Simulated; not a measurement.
**How many bands does the GW gap of MgI2/MgI2/MgI2 (1T multilayer) need?**

Wanted: a G0W0 gap for MgI2/MgI2/MgI2 (1T multilayer) that is converged in bands and cutoff, or an estimate of the limit.

Main program and level: unnamed code; G0W0 on PBEsol, plane waves, PAW.

### 1. Starting point

The cell holds 9 atoms: 3 Mg and 6 I. Cell: a = 4.064 Å, b = 4.064 Å, c = 56.300 Å, α = 90.0°, β = 90.0°, γ = 120.0°. It derives from I2Mg1. Regions: layer 1 (MgI2), 3 atoms (1 Mg and 2 I); layer 2 (MgI2), 3 atoms (1 Mg and 2 I); layer 3 (MgI2), 3 atoms (1 Mg and 2 I). Vacuum lies along c.

The structure was relaxed with PBEsol-D3(BJ). The runs that relaxed it are not among those shown. Spin-orbit coupling is left out unless a step names it. The default PAW set here is soft_2. Its files were made with PBE. The Coulomb interaction is cut off across the vacuum.

### 2. 395 empty bands, screening to 36 eV

Now the one-shot GW correction: screening in the RPA, then the self-energy of the levels asked for.

input.yaml

```yaml
crystal:
  lattice:
    - [4.0644261213, 0.0, 0.0]
    - [-2.0322130607, 3.5198962729, 0.0]
    - [0.0, 0.0, 56.3]
  atoms:
    - { symbol: Mg, position: [0.0, 0.0, 0.382909223] }
    - { symbol: I, position: [0.3333333333, 0.6666666667, 0.4126344329] }
    - { symbol: I, position: [0.6666666667, 0.3333333333, 0.353086337] }
    - { symbol: Mg, position: [0.0, 0.0, 0.5] }
    - { symbol: I, position: [0.3333333333, 0.6666666667, 0.529656944] }
    - { symbol: I, position: [0.6666666667, 0.3333333333, 0.470343056] }
    - { symbol: Mg, position: [0.0, 0.0, 0.617090777] }
    - { symbol: I, position: [0.3333333333, 0.6666666667, 0.646913663] }
    - { symbol: I, position: [0.6666666667, 0.3333333333, 0.5873655671] }
  periodic: [true, true, false]
kpoints:
  mp_grid: { grid: [3, 3, 1] }
hamiltonian:
  xc: pbesol
scf:
  occupations: { method: fixed }
gw:
  n_empty_bands: 395
  ecut_chi: 36
  qp_bands: [v3, c3]
  qp_kpoints: band_edges
  screening: { model: contour_deformation }
```

The run is started by

```console
$ dft run input.yaml --threads 8 --pin off --max-ram 17510MiB --backend cpu --events-out ev --progress --plain --runs-dir out
```

Numbers of over 12 decimals in the logs are rounded to 6 here.

What it wrote:

```text
Engine: dft, aarch64-unknown-linux-gnu
Pseudopotentials: kind: paw
Pseudopotential: Mg, paw, valence charge 10, recommended cutoff 420 eV (normal), Mg.paw
Pseudopotential: I, paw, valence charge 17, recommended cutoff 420 eV (normal), I.paw
Functional definition: PBEsol
  exchange = pbesol_x
  correlation = pbesol_c
Crystal: 9 atoms, lattice volume = 805.448 Å³
Basis set: ecut = 420 eV, 15741 PW (Γ)
Bands: 80, of which v1, the nominal top of the filled ones, is band 66 counted from 1 (65 counted from 0)
Symmetry: 12 space group operations
Space group: P-3m1 (ITA 164), of the structure as read, at distance tolerance 9.3e-5 Å
k-points: 3 of 9
Non-local potential: Mg, projectors of the file, l = 0: 3, l = 1: 2, l = 2: 1
Non-local potential: I, projectors of the file, l = 0: 2, l = 1: 2, l = 2: 2, l = 3: 2
PAW form: soft (Blöchl's): semilocal exchange-correlation on the pseudo side does not see the compensation charge
PAW frozen core: Mg, regenerated for the run's functional, and the local potential with it (the file was generated under x = pbe(κ = 0.804, μ = 0.219515), c = pbe(β = 0.066725))
PAW frozen core: I, regenerated for the run's functional, and the local potential with it (the file was generated under x = pbe(κ = 0.804, μ = 0.219515), c = pbe(β = 0.066725))
PAW one-centre angular grid: Mg, 110 points (default); XC on 64 Gauss nodes
PAW one-centre angular grid: I, 590 points (default); XC on 64 Gauss nodes
Initial density: superposition of atomic densities (neutral atoms: chi_scale 0, normalization atom), corrected by the library's trained network
Initial wavefunctions: pseudopotential atomic-orbital guess
Functional: x = pbesol(κ = 0.804, μ = 0.123457), c = pbesol(β = 0.046)
SCF iter   1: F=—  HF=-50338.875586 eV  |F-HF|=—  |Δ(HF+E_count)|=         —  Δρ=1.19e-3  dr2=1.58e-2  ethr=1.77e-3  ⟨swp⟩=7.7  Hψ=916  notcnv=0  defer=36
preconditioner: auto → Resta (q_TF=auto, 2.018 Å⁻¹)  ε∞=1.7  [insulator: Δε(μ)=3.779 eV  Ē_g=10.673 eV  n_scr=138 (ndim 8)  ℏωp=9.1 eV  f_vac=0.643  ε∞_Penn≈1.7  vacuum switching on, ρ_ref=8.3e-3 e/Å³]
SCF iter   2: F=—  HF=-50338.867012 eV  |F-HF|=—  |Δ(HF+E_count)|=   8.57e-3  Δρ=5.68e-4  dr2=4.94e-3  ethr=1.20e-5  ⟨swp⟩=6.3  Hψ=610  notcnv=0  defer=36
SCF iter   3: F=—  HF=-50338.866594 eV  |F-HF|=—  |Δ(HF+E_count)|=   4.18e-4  Δρ=2.77e-4  dr2=9.71e-4  ethr=3.74e-6  ⟨swp⟩=4.7  Hψ=429  notcnv=0  defer=36
SCF iter   4: F=—  HF=-50338.866703 eV  |F-HF|=—  |Δ(HF+E_count)|=   1.09e-4  Δρ=1.34e-4  dr2=1.33e-4  ethr=7.35e-7  ⟨swp⟩=3.0  Hψ=271  notcnv=0  defer=36
SCF iter   5: F=—  HF=-50338.866773 eV  |F-HF|=—  |Δ(HF+E_count)|=   7.01e-5  Δρ=4.10e-5  dr2=2.35e-5  ethr=1.01e-7  ⟨swp⟩=3.7  Hψ=449  notcnv=0  defer=36
SCF iter   6: F=—  HF=-50338.866782 eV  |F-HF|=—  |Δ(HF+E_count)|=   8.76e-6  Δρ=8.87e-6  dr2=7.43e-7  ethr=1.78e-8  ⟨swp⟩=3.0  Hψ=331  notcnv=0  defer=36
SCF iter   7: F=-50338.866783 eV  HF=-50338.866783 eV  |F-HF|=1.11e-7  |Δ(HF+E_count)|=   1.27e-6  Δρ=2.07e-6  dr2=3.13e-8  ethr=7.58e-11  ⟨swp⟩=34.7  Hψ=2062  notcnv=0
SCF 1 converged in 7 iterations: F = -50338.866783 eV  dr2 = 3.13e-8
  greatest PAW one-centre occupation: 1.000 electrons in one spin orbital (limit 2), on the Mg atom at site 3 (counted from 0), in its partial waves of l = 0
NSCF: frozen V_eff on 3 k-points
G₀W₀ screening: q 1/3
[... further progress lines ...]
NSCF: frozen V_eff on 1 k-points
SCF converged after 7 iterations
Free energy (F): -50338.866783 eV
Harris-Foulkes:  -50338.866783 eV  (|F-HF|=1.11e-7)
Internal energy: -50338.866783 eV  (E = F + TS)
E sigma→0 (E₀):  -50338.866783 eV
Fermi energy:    -6.202251 eV
--- Per-component energies (eV) ---
  E_band       = -4838.753794
  E_kinetic    = 1369.310418
  E_local      = -855514.535736  (includes V_loc(G=0)·N_el)
  E_nonlocal   = -242.073658
  E_hartree    = 426512.226335
  E_xc         = -851.018801
  E_vxc        = -884.886861  (∫ρ·V_xc dr)
  E_paw        = -29267.818757  (= ΣΔE_a)
  E_vpaw       = -2591.009108  (= ΣTr[D̂ρ^β])
  E_aug_tail   = 0.000049  (compensation charges beyond the density's cutoff)
  E_ewald      = 407652.393927
  E_core_change = 2.649439  (= ΣΔE_core)
  E_smearing   = -0.000000  (= −TS)
  E_closure    = -0.000000  (closes the sum)
  Σ components = -50338.866783   (vs F -50338.866783, Δ=0.00e0)
--- Band table (eV) ---
  k-point 0: bands = [... 62 lower, -6.2388, -6.2388, -6.2023, -6.2023, -2.2923, -1.9424 (-1.9424°), -1.5130 (-1.5130°), -1.4650 (-1.4650°), ... 10 higher]
  k-point 1: bands = [... 62 lower, -6.7860, -6.7326, -6.6374, -6.5337, -2.3910, -2.1838, -2.0583, -1.2220, ... 10 higher]
  k-point 2: bands = [... 62 lower, -7.1803, -7.1803, -6.8491, -6.8491, -2.3672, -1.9310, -1.4288, -0.4837, ... 10 higher]
  ° read free of the cell's end (the report's vacuum.weakly_bound_levels)
--- G₀W₀: contour deformation, 6 samples at zero and on the imaginary axis and 1 off it, 9 q-points, 395 empty bands' worth ---
  eigenvalues of the whole cell's RPA ε∞ on this k-mesh (on a slab, of 1 + 4πα/V) = 1.2684, 2.7157, 2.7157; static W/v taken at q = 0 is 0.408309
  bands read: the sum over 461 bands ends inside a degenerate multiplet in 1 slot, whose members it reads at an even weight; the widest, k=0: bands 461 to 462 (counted from 1) at 1/2 each
  gw.qp_kpoints: band_edges: 3 of 3 stored k-points solved, in 1 pass; an edge of the gap read off the rows below is read off those points alone
    ik  band        ε_KS         Σx   Σc(E_QP)       V_xc       Z   E_QP_lin       E_QP  E_QP is
     0    64     -6.2388   -18.0274     2.2312   -15.2504  0.7927    -6.7888    -6.7845  root
     0    65     -6.2023   -18.0444     2.2429   -15.2960  0.7946    -6.7113    -6.7078  root
     0    66     -6.2023   -18.0444     2.2429   -15.2960  0.7946    -6.7113    -6.7078  root
     0    67     -2.2923    -7.2577    -3.4438   -11.5950  0.8156    -1.3885    -1.3987  root
     0    68     -1.9424    -6.9657    -3.3768   -11.3228  0.8143    -0.9486    -0.9621  root
     0    69     -1.5130    -6.7736    -3.5457   -11.3491  0.8086    -0.4675    -0.4832  root
     1    64     -6.7326   -17.1984     2.1634   -14.5613  0.7938    -7.2093    -7.2063  root
     1    65     -6.6374   -17.6452     2.2645   -14.7903  0.7899    -7.2331    -7.2279  root
     1    66     -6.5337   -17.7293     2.2633   -14.9399  0.7927    -7.0636    -7.0597  root
     1    67     -2.3910    -6.5698    -3.3841   -10.8625  0.8079    -1.4717    -1.4824  root
     1    68     -2.1838    -6.4044    -3.4044   -10.7795  0.8055    -1.1999    -1.2131  root
     1    69     -2.0583    -6.2852    -3.4755   -10.7002  0.8057    -1.1066    -1.1188  root
     2    64     -7.1803   -16.9868     2.2551   -14.0925  0.7870    -7.8259    -7.8195  root
     2    65     -6.8491   -17.2547     2.1998   -14.5578  0.7922    -7.3498    -7.3463  root
     2    66     -6.8491   -17.2547     2.1998   -14.5578  0.7922    -7.3498    -7.3463  root
     2    67     -2.3672    -6.3800    -3.2573   -10.4595  0.8103    -1.5366    -1.5450  root
     2    68     -1.9310    -6.7611    -3.2958   -11.0180  0.8059    -0.9571    -0.9700  root
     2    69     -1.4288    -7.4533    -3.4449   -11.9827  0.8004    -0.3265    -0.3444  root
```

Wall time 56 s (8 threads of Arm Neoverse V1, shared host); peak memory 4 GiB; 6.8 min of CPU time.

Numbers from this step:

| Quantity | Value |
| --- | --- |
| bands summed | 461 |
| plane waves in the screening matrix | 325 |
| q-points in the mesh | 9 |
| G0W0 gap on the mesh | 5.163 eV |
| k of the valence top | 0, 0, 0 |
| k of the conduction bottom | 0.3333, 0.3333, 0 |
| starting gap on the mesh | 3.811 eV |
| Z at the valence top | 0.7946 |
| Z at the conduction bottom | 0.8103 |
| least direct G0W0 gap on the computed points | 5.309 eV |

The gap on the mesh goes from 3.81 eV to 5.16 eV, a correction of +1.35 eV, though a band edge has moved to another state.

### 3. 958 empty bands, screening to 65 eV

Bands and screening cutoff are moved together, since each hides the error of the other.

Edit input.yaml of step 2 so:

```diff
@@ -22,5 +22,6 @@
   occupations: { method: fixed }
+  convergence: { dr2_threshold: 1.0e-10 }
 gw:
-  n_empty_bands: 395
-  ecut_chi: 36
+  n_empty_bands: 958
+  ecut_chi: 65.0
   qp_bands: [v3, c3]
```

What it wrote:

```text
[...]
Crystal: 9 atoms, lattice volume = 805.448 Å³
Basis set: ecut = 420 eV, 15741 PW (Γ)
Bands: 80, of which v1, the nominal top of the filled ones, is band 66 counted from 1 (65 counted from 0)
[... 1 set-up line left out ...]
[...]
k-points: 3 of 9
[...]
SCF iter   1: F=—  HF=-50338.875586 eV  |F-HF|=—  |Δ(HF+E_count)|=         —  Δρ=1.19e-3  dr2=1.58e-2  ethr=1.77e-3  ⟨swp⟩=7.7  Hψ=916  notcnv=0  defer=36
[...]
SCF iter  10: F=-50338.866783 eV  HF=-50338.866783 eV  |F-HF|=1.18e-9  |Δ(HF+E_count)|=  7.28e-10  Δρ=7.51e-8  dr2=4.35e-11  ethr=1.00e-12  ⟨swp⟩=34.7  Hψ=2076  notcnv=0
SCF 1 converged in 10 iterations: F = -50338.866783 eV  dr2 = 4.35e-11
[...]
NSCF: frozen V_eff on 3 k-points
G₀W₀ screening: q 1/3
[... further progress lines ...]
[...]
SCF converged after 10 iterations
Free energy (F): -50338.866783 eV
[...]
Internal energy: -50338.866783 eV  (E = F + TS)
E sigma→0 (E₀):  -50338.866783 eV
Fermi energy:    -6.202309 eV
[...]
--- Band table (eV) ---
  k-point 0: bands = [... 62 lower, -6.2389, -6.2389, -6.2023, -6.2023, -2.2923, -1.9425 (-1.9425°), -1.5131 (-1.5131°), -1.4650 (-1.4650°), ... 10 higher]
  k-point 1: bands = [... 62 lower, -6.7861, -6.7327, -6.6375, -6.5337, -2.3911, -2.1839, -2.0583, -1.2221, ... 10 higher]
  k-point 2: bands = [... 62 lower, -7.1804, -7.1804, -6.8492, -6.8492, -2.3673, -1.9311, -1.4289, -0.4838, ... 10 higher]
  ° read free of the cell's end (the report's vacuum.weakly_bound_levels)
[...]
0    64     -6.2389   -18.0274     1.9013   -15.2504  0.7868    -7.1258    -7.1145  root
     0    65     -6.2023   -18.0444     1.9096   -15.2960  0.7886    -7.0509    -7.0411  root
     0    66     -6.2023   -18.0444     1.9096   -15.2960  0.7886    -7.0509    -7.0411  root
     0    67     -2.2923    -7.2575    -3.5895   -11.5948  0.8151    -1.5377    -1.5445  root
     0    68     -1.9425    -6.9654    -3.5309   -11.3223  0.8136    -1.1074    -1.1165  root
     0    69     -1.5131    -6.7731    -3.7131   -11.3484  0.8079    -0.6404    -0.6509  root
     1    64     -6.7327   -17.1984     1.8567   -14.5613  0.7881    -7.5215    -7.5130  root
     1    65     -6.6375   -17.6452     1.9530   -14.7903  0.7844    -7.5519    -7.5394  root
[...]
2    66     -6.8492   -17.2547     1.8948   -14.5578  0.7866    -7.6606    -7.6513  root
     2    67     -2.3673    -6.3800    -3.4570   -10.4595  0.8087    -1.7402    -1.7447  root
     2    68     -1.9311    -6.7612    -3.5132   -11.0180  0.8041    -1.1801    -1.1874  root
     2    69     -1.4289    -7.4534    -3.6918   -11.9827  0.7982    -0.5813    -0.5913  root
```

Run time: 4.6 min. Hardware: 8 threads; peak memory 10 GiB.

This step gave:

```
bands summed                                 : 1024
plane waves in the screening matrix          : 993
q-points in the mesh                         : 9
G0W0 gap on the mesh                         : 5.296 eV
k of the valence top                         : 0, 0, 0
k of the conduction bottom                   : 0.3333, 0.3333, 0
starting gap on the mesh                     : 3.811 eV
Z at the valence top                         : 0.7886
Z at the conduction bottom                   : 0.8087
least direct G0W0 gap on the computed points : 5.497 eV
```

Against the run with 3×3×1 mesh, 395 empty bands, screening to 36 eV, the gap moves by +0.13 eV.

### 4. The runs together

Times are wall times on 8 threads of Arm Neoverse V1, shared host, good to a factor of about two.

| mesh | files | frequency | bands summed | cutoff (eV) | start (eV) | G0W0 (eV) | time | host memory (GiB) |
| --- | --- | --- | --- | --- | --- | --- | --- | --- |
| 3×3×1 | default PAW | contour deformation | 461 | 36 | 3.811 | 5.163 | 56 s | 4.0 |
| 3×3×1 | default PAW | contour deformation | 1024 | 65 | 3.811 | 5.296 | 4.6 min | 10 |

The parts of the quasiparticle energy at the two band edges (eV; QP = start + Σx + Σc − Vxc):

| run | edge | start | Σx | Σc | Vxc | Z | QP |
| --- | --- | --- | --- | --- | --- | --- | --- |
| 461 bands | valence top | -6.20 | -18.04 | 2.24 | -15.30 | 0.79 | -6.71 |
| 461 bands | conduction bottom | -2.37 | -6.38 | -3.26 | -10.46 | 0.81 | -1.54 |
| 1024 bands | valence top | -6.20 | -18.04 | 1.91 | -15.30 | 0.79 | -7.04 |
| 1024 bands | conduction bottom | -2.37 | -6.38 | -3.46 | -10.46 | 0.81 | -1.74 |

 Where G0W0 reorders the edges (461 bands and 1024 bands), the two states listed lie further apart at the start than the starting gap.

### 5. Summary of results

- 461 bands, 36 eV: 5.163 eV
- 1024 bands, 65 eV: 5.296 eV
- estimated limit in bands and cutoff: 5.41 eV
- mesh and start: 3×3×1, PBEsol

A line in one over the bands through the two rungs gives 5.41 eV, +0.11 eV from the top rung; with two points alone it is an unchecked estimate. The rungs stand 0.24 eV (461 bands) and 0.11 eV (1024 bands) from it. From 461 to 1024 bands the gap moves by +0.13 eV while the time grows 4.9-fold. Σc changes by −0.33 eV at the valence top and −0.20 eV at the conduction bottom, so the levels themselves move more than the gap between them. The 3×3×1 mesh misses a band edge: over a band path and the mesh of a run apart the PBEsol gap is 3.52 eV, so the G0W0 gap over the zone may lie about 0.29 eV below its value on the mesh. The mesh in the plane is coarse for a sheet; gap and any exciton binding can still move on denser ones. The many-body steps are scalar-relativistic: spin-orbit coupling is not in them.

[Paths, hosts, dates, memory and timing lines, banners, echoed tables and standing remarks are left out of the program output.]

[Logs are printed without paths, hosts, clocks, repeated set-up lines and the standing remarks that a program may print on its own settings, such as how far it seeks lower states.]

[Runs of the session that timed out or met a known fault of the program may be left out.]

[Cells called generated may have been cut or substituted from an entry of the Crystallography Open Database or the Materials Project.]

[Hosts, paths, dates, database ids (printed as entryN), source tags and the programs' standing remarks are cut or masked in the printed files.]
